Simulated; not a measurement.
**Photoemission of amorphous SiCO**

How wide do site differences make the core lines of amorphous SiCO?

Calculated with an electronic-structure code; DFT, PBEsol, plane-wave PAW, scalar-relativistic; PAW set soft_1.

**1. The starting structure**

The cell holds 30 atoms: 10 Si, 10 O and 10 C. Its edges and angles: a = 7.509 Å, b = 7.509 Å, c = 7.509 Å, α = 90.0°, β = 90.0°, γ = 90.0°. How the cell was made: glass; density 2.2 g/cm³; hottest run set to 3500 K; random start, relaxed, three short dynamics runs, relaxed.

**2. Relaxation**

Random starting positions are first pushed apart, with loose settings.

Contents of input.yaml:

```yaml
crystal:
  lattice:
    - [7.5090830355, 0.0, 0.0]
    - [0.0, 7.5090830355, 0.0]
    - [0.0, 0.0, 7.5090830355]
  atoms:
    - { symbol: Si, position: [0.9430561056, 0.5113275528, 0.9762437057] }
    - { symbol: Si, position: [0.0808360239, 0.607355832, 0.3764865844] }
    - { symbol: Si, position: [0.801901207, 0.1745278161, 0.8716352742] }
    - { symbol: Si, position: [0.5439414008, 0.9022150797, 0.4771535238] }
    - { symbol: Si, position: [0.4304962777, 0.7889467175, 0.9841529999] }
    - { symbol: Si, position: [0.1776925858, 0.6088516168, 0.7048647456] }
    - { symbol: Si, position: [0.4978675988, 0.493619834, 0.5002261893] }
    - { symbol: Si, position: [0.1707298194, 0.2213516599, 0.9625074113] }
    - { symbol: Si, position: [0.0419680372, 0.9150572012, 0.5371708512] }
    - { symbol: Si, position: [0.8202678035, 0.2759382576, 0.3761238132] }
    - { symbol: O, position: [0.3480437189, 0.9724396677, 0.4294598829] }
    - { symbol: O, position: [0.3950105103, 0.3073579197, 0.8070479361] }
    - { symbol: O, position: [0.1074715899, 0.3921889137, 0.8764338172] }
    - { symbol: O, position: [0.9176424148, 0.2334762687, 0.0787201505] }
    - { symbol: O, position: [0.7877274985, 0.6217780654, 0.2375048176] }
    - { symbol: O, position: [0.5058931942, 0.0714182221, 0.7000873205] }
    - { symbol: O, position: [0.3354824998, 0.6340865264, 0.5682609351] }
    - { symbol: O, position: [0.6171147571, 0.0633796207, 0.225141601] }
    - { symbol: O, position: [0.0719045608, 0.3832978498, 0.4810084938] }
    - { symbol: O, position: [0.5003297121, 0.597465841, 0.9348783961] }
    - { symbol: C, position: [0.693893127, 0.3226172175, 0.7552872255] }
    - { symbol: C, position: [0.182980806, 0.2848126024, 0.2919408223] }
    - { symbol: C, position: [0.2861330539, 0.5017994027, 0.8984547502] }
    - { symbol: C, position: [0.1129725553, 0.8969057816, 0.9697327317] }
    - { symbol: C, position: [0.084894457, 0.9398241869, 0.2414614868] }
    - { symbol: C, position: [0.9631421219, 0.2320746092, 0.5353848648] }
    - { symbol: C, position: [0.831473167, 0.9875421296, 0.7056971046] }
    - { symbol: C, position: [0.3846447333, 0.9298464941, 0.7735030328] }
    - { symbol: C, position: [0.6469471506, 0.7842760222, 0.6283150439] }
    - { symbol: C, position: [0.3709537279, 0.2817369566, 0.4790713945] }
kpoints:
  mp_grid: { grid: [1, 1, 1] }
scf:
  occupations: { method: fermi_dirac, width: 0.1 }
  n_extra_bands: 21
hamiltonian:
  xc: pbesol
  pseudopotentials: { kind: paw, paw: { folder: soft_1 }, xc_functional: pbe }
output:
  forces: true
basis:
  ecutwfc: 320
relax:
  f_tol: 0.2
  max_steps: 25
```

On the command line:

```
$ dft run input.yaml --threads 8 --pin off --max-ram 23552MiB --backend cpu --events-out ev --progress --plain --runs-dir out
```

Numbers of over 12 decimals in the logs are rounded to 6 here.

Output:

```text
Warning: basis.ecutwfc = 320 eV is below the records' recommended 420 eV, and the density's cutoff is lower with it unless basis.ecutrho_ratio is high enough to keep the records' density cutoff: compare with a run at a higher cutoff
scf.n_extra_bands = 21 over 70 filled bands (N_el = 140.0): the run solves 91 bands
Engine: dft, aarch64-unknown-linux-gnu
Pseudopotentials: kind: paw
Pseudopotential: Si, paw, valence charge 4, recommended cutoff 420 eV (normal), soft_1/Si.paw
Pseudopotential: O, paw, valence charge 6, recommended cutoff 420 eV (normal), soft_1/O.paw
Pseudopotential: C, paw, valence charge 4, recommended cutoff 420 eV (normal), soft_1/C.paw
Functional definition: PBEsol
  exchange = pbesol_x
  correlation = pbesol_c
Crystal: 30 atoms, lattice volume = 423.410 Å³
Basis set: ecut = 320 eV, 5449 PW (Γ), exchange–correlation on 90×90×90 points (8 copies of the dense FFT grid, shifted against one another)
Bands: 91, of which v1, the nominal top of the filled ones, is band 70 counted from 1 (69 counted from 0)
Symmetry: 1 space group operations
Space group: P1 (ITA 1), of the structure as read, at distance tolerance 7.5e-5 Å
k-points: 1
Non-local potential: Si, projectors of the file, l = 0: 2, l = 1: 2, l = 2: 1
Non-local potential: O, projectors of the file, l = 0: 2, l = 1: 2, l = 2: 1
Non-local potential: C, projectors of the file, l = 0: 2, l = 1: 2, l = 2: 1
PAW form: soft (Blöchl's): semilocal exchange-correlation on the pseudo side does not see the compensation charge
PAW frozen core: Si, regenerated for the run's functional, and the local potential with it (the file was generated under x = pbe(κ = 0.804, μ = 0.219515), c = pbe(β = 0.066725))
PAW frozen core: O, regenerated for the run's functional, and the local potential with it (the file was generated under x = pbe(κ = 0.804, μ = 0.219515), c = pbe(β = 0.066725))
PAW frozen core: C, regenerated for the run's functional, and the local potential with it (the file was generated under x = pbe(κ = 0.804, μ = 0.219515), c = pbe(β = 0.066725))
PAW one-centre angular grid: Si, 110 points (default); XC on 64 Gauss nodes
PAW one-centre angular grid: O, 110 points (default); XC on 64 Gauss nodes
PAW one-centre angular grid: C, 110 points (default); XC on 64 Gauss nodes
Initial density: superposition of atomic densities (chi_scale 0.1, normalization cell, long waves kept (reshape's long-wave potential 0.70 eV rms))
Initial wavefunctions: pseudopotential atomic-orbital guess
Functional: x = pbesol(κ = 0.804, μ = 0.123457), c = pbesol(β = 0.046)
SCF iter   1: F=—  HF=-14243.168385 eV  |F-HF|=—  |Δ(HF+E_count)|=         —  Δρ=1.58e-1  dr2=2.29e2  ethr=3.10e-3  ⟨swp⟩=8.0  Hψ=474  notcnv=0
[...]
relax step   5: F+E_penalty+E_count = -14254.73525982 eV  Δ(F+E_penalty+E_count) = -5.574e0 eV  max|allowed force component| = 7.621e0 eV/Å  Δτ_max = 0.1952 Å  (8 SCF iters, dr2 threshold 1.00e-4 eV, accepted)
relax step  10: F+E_penalty+E_count = -14267.50660679 eV  Δ(F+E_penalty+E_count) = -1.102e0 eV  max|allowed force component| = 9.304e-1 eV/Å  Δτ_max = 0.1986 Å  (7 SCF iters, dr2 threshold 1.00e-4 eV, accepted)
relax step  15: F+E_penalty+E_count = -14270.71941848 eV  Δ(F+E_penalty+E_count) = -7.951e-1 eV  max|allowed force component| = 1.675e0 eV/Å  Δτ_max = 0.1947 Å  (6 SCF iters, dr2 threshold 1.00e-4 eV, accepted)
relax step  20: F+E_penalty+E_count = -14272.53281612 eV  Δ(F+E_penalty+E_count) = -3.262e-1 eV  max|allowed force component| = 8.170e-1 eV/Å  Δτ_max = 0.1462 Å  (6 SCF iters, dr2 threshold 1.00e-4 eV, accepted)
relax step  25: F+E_penalty+E_count = -14273.59928655 eV  Δ(F+E_penalty+E_count) = -1.756e-1 eV  max|allowed force component| = 5.698e-1 eV/Å  Δτ_max = 0.1955 Å  (11 SCF iters, accepted)
Step failed. What follows is not a result of the run: it is the report of the last solve that finished, which converged after 11 SCF iterations.
Free energy (F): -14273.599287 eV
Harris-Foulkes:  -14273.599287 eV  (|F-HF|=1.70e-8)
Internal energy: -14273.588014 eV  (E = F + TS)
E sigma→0 (E₀):  -14273.593650 eV
Entropy (-TS):   -0.011273 eV (-0.376 meV/atom)
Fermi energy:    4.932552 eV
--- Per-component energies (eV) ---
  E_band       = -525.313378
  E_kinetic    = 2994.201637
  E_local      = -8392.872466  (includes V_loc(G=0)·N_el)
  E_nonlocal   = 964.542960
  E_hartree    = 3193.760648
  E_xc         = -1731.764618
  E_vxc        = -1960.598839  (∫ρ·V_xc dr)
  E_paw        = -7499.032693  (= ΣΔE_a)
  E_vpaw       = -518.130458  (= ΣTr[D̂ρ^β])
  E_aug_tail   = 0.023900  (compensation charges beyond the density's cutoff)
  E_ewald      = -3803.326874
  E_core_change = 0.879491  (= ΣΔE_core)
  E_smearing   = -0.011273  (= −TS)
  E_closure    = 0.000000  (closes the sum)
  Σ components = -14273.599287   (vs F -14273.599287, Δ=0.00e0)
--- Forces (eV/Å), atoms counted from 1 ---
  atom   1  Si     0.25170364     0.16389577     0.06413103
  atom   2  Si     0.08593872     0.37036720     0.04242404
  atom   3  Si     0.28587529     0.22720984    -0.18353912
  atom   4  Si     0.37827593    -0.41576436     0.07310273
  atom   5  Si    -0.06025450     0.25678168    -0.01996047
  atom   6  Si    -0.36509713    -0.29989470    -0.15281191
  atom   7  Si     0.15649008    -0.45552126     0.11643079
  atom   8  Si     0.56985165     0.52929911     0.28067396
[...]
atom  27  C      0.02422762     0.02327056     0.00085843
  atom  28  C      0.52308479    -0.34641819     0.11285024
  atom  29  C     -0.27830831    -0.02809202     0.09531950
  atom  30  C      0.24426905     0.18497072     0.04069780
  max |Σ_I F_I| component: 7.89e-5 eV/Å
End of that report.
Error: geometry relaxation did not converge after 25 steps: max|allowed force component| = 5.70e-1 eV/Å (threshold 2.0e-1). Raise `relax.max_steps` over both its present limit and 25, loosen `relax.f_tol`, or start from a geometry closer to equilibrium. Where this run's directory can be resumed (`checkpoint.write`), a resume goes on for up to `relax.max_steps` more
```

It took 15 s on 8 threads of Arm Neoverse V1, shared host; peak memory 0.4 GiB.

The run stopped before the relaxation met all its tests.

The program's message: “Error: geometry relaxation did not converge after 25 steps: max|allowed force component| = 5.70e-1 eV/Å (threshold 2.0e-1). Raise `relax.max_steps` over both its present limit and 25, loosen `relax.f_ …”

(Continued in part 2 of 7.)

[Logs are printed without paths, hosts, clocks, repeated set-up lines and the standing remarks that a program may print on its own settings, such as how far it seeks lower states.]

[Hosts, paths, dates, database ids (printed as entryN), source tags and the programs' standing remarks are cut or masked in the printed files.]

[Maps of the electrostatic potential energy from the program leave out the sawtooth potential of an applied field or a dipole correction, so their vacuum need not be flat; work functions include it.]
